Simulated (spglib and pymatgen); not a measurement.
SrNb4O6 in P4/mmm

Space group P4/mmm (No. 123); a = 4.2159 Å, b = 4.2159 Å, c = 16.4125 Å, α = 90.00°, β = 90.00°, γ = 90.00°

```json
[
 {"atom": "Sr", "site": "2h", "symmetry": "4mm", "x": "0.5000", "y": "0.5000", "z": "0.1245"},
 {"atom": "Nb", "site": "4i", "symmetry": "2mm.", "x": "0.0000", "y": "0.5000", "z": "0.3685"},
 {"atom": "Nb", "site": "1a", "symmetry": "4/mmm", "x": "0.0000", "y": "0.0000", "z": "0.0000"},
 {"atom": "Nb", "site": "2g", "symmetry": "4mm", "x": "0.0000", "y": "0.0000", "z": "0.2477"},
 {"atom": "Nb", "site": "1b", "symmetry": "4/mmm", "x": "0.0000", "y": "0.0000", "z": "0.5000"},
 {"atom": "O", "site": "4i", "symmetry": "2mm.", "x": "0.0000", "y": "0.5000", "z": "0.2380"},
 {"atom": "O", "site": "2g", "symmetry": "4mm", "x": "0.0000", "y": "0.0000", "z": "0.1197"},
 {"atom": "O", "site": "2h", "symmetry": "4mm", "x": "0.5000", "y": "0.5000", "z": "0.3701"},
 {"atom": "O", "site": "2e", "symmetry": "mmm.", "x": "0.0000", "y": "0.5000", "z": "0.5000"},
 {"atom": "O", "site": "2f", "symmetry": "mmm.", "x": "0.0000", "y": "0.5000", "z": "0.0000"}
]
```

Generate every atomic position in the conventional cell.

22 atoms, in fractional coordinates:

```
atom       x       y       z
----  ------  ------  ------
Sr    0.5000  0.5000  0.1245
Sr    0.5000  0.5000  0.8755
Nb    0.0000  0.5000  0.3685
Nb    0.0000  0.5000  0.6315
Nb    0.5000  0.0000  0.3685
Nb    0.5000  0.0000  0.6315
Nb    0.0000  0.0000  0.0000
Nb    0.0000  0.0000  0.2477
Nb    0.0000  0.0000  0.7523
Nb    0.0000  0.0000  0.5000
O     0.0000  0.5000  0.2380
O     0.0000  0.5000  0.7620
O     0.5000  0.0000  0.2380
O     0.5000  0.0000  0.7620
O     0.0000  0.0000  0.1197
O     0.0000  0.0000  0.8803
O     0.5000  0.5000  0.3701
O     0.5000  0.5000  0.6299
O     0.0000  0.5000  0.5000
O     0.5000  0.0000  0.5000
O     0.0000  0.5000  0.0000
O     0.5000  0.0000  0.0000
```

Coordinates from mp-617266 of the Materials Project (computed, not measured). Worked out with spglib and pymatgen to 0.01 Å.
